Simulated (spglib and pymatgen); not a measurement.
Simulated powder pattern, Cu Kα1, λ = 1.54056 Å (kinematic, ideal powder, no thermal factors, no anomalous dispersion; the 14 strongest lines at most, above 1 %, up to 2θ = 90°):

```json
[
 {"2θ (°)": "33.49", "I/Imax (%)": "70"},
 {"2θ (°)": "33.79", "I/Imax (%)": "100"},
 {"2θ (°)": "37.04", "I/Imax (%)": "96"},
 {"2θ (°)": "41.11", "I/Imax (%)": "40"},
 {"2θ (°)": "41.61", "I/Imax (%)": "37"},
 {"2θ (°)": "47.55", "I/Imax (%)": "56"},
 {"2θ (°)": "55.19", "I/Imax (%)": "9.1"},
 {"2θ (°)": "56.78", "I/Imax (%)": "15"},
 {"2θ (°)": "57.87", "I/Imax (%)": "11"},
 {"2θ (°)": "62.35", "I/Imax (%)": "12"},
 {"2θ (°)": "63.41", "I/Imax (%)": "9.6"},
 {"2θ (°)": "67.45", "I/Imax (%)": "10.0"},
 {"2θ (°)": "75.26", "I/Imax (%)": "16"},
 {"2θ (°)": "89.55", "I/Imax (%)": "11"}
]
```

### Question
Pick the candidate that matches the pattern.
(A) Si2Ru, Cmce (No. 64), a = 10.1422 Å, b = 8.0731 Å, c = 8.1772 Å, α = β = γ = 90.00°
(B) Cu3Sn, Fm-3m (No. 225), a = b = c = 6.1661 Å, α = β = γ = 90.00°
(C) Si3Ru4, Pnma (No. 62), a = 5.1835 Å, b = 4.0133 Å, c = 17.1344 Å, α = β = γ = 90.00°
(D) Sn3Ru2, P-4c2 (No. 116), a = b = 6.2045 Å, c = 9.9778 Å, α = β = γ = 90.00°

### Answer
D, Sn3Ru2, P-4c2 (No. 116), a = b = 6.2045 Å, c = 9.9778 Å, α = β = γ = 90.00°

Other candidates: Si2Ru, DFT-relaxed, Materials Project mp-569815; Si3Ru4, DFT-relaxed, Materials Project mp-510412; Cu3Sn, DFT-relaxed, Materials Project mp-838.

The structure is the DFT-relaxed one (GGA, GGA+U or r2SCAN) of Materials Project entry mp-680677. Analysis: spglib and pymatgen, 0.01 Å.
